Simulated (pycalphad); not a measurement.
Source of the numbers: pycalphad with the COST 507 light-alloy database (1999); pressure 1 atm. The data set is of 1999 and partly superseded. Diffusion is slow at the low end, where real alloys seldom reach equilibrium.

Al-0.1Cu-14.67Li (at.%): equilibrium cooling sequence

```json
[
 {"T (°C)": "641.3", "phases above": "liquid", "phases below": "fcc + liquid"},
 {"T (°C)": "586.1", "phases above": "fcc + liquid", "phases below": "fcc"},
 {"T (°C)": "577.0", "phases above": "fcc", "phases below": "ALLI + fcc"},
 {"T (°C)": "474.8", "phases above": "ALLI + fcc", "phases below": "ALCULI_T2 + ALLI + fcc"}
]
```

Changes were sought between steps of 20 K, so a narrower field can be missed.

Database names, with the compositions (at.%) that they take in these runs: ALLI: Al 53 Li 46; ALCULI_T2: Al 57 Li 32 Cu 11.
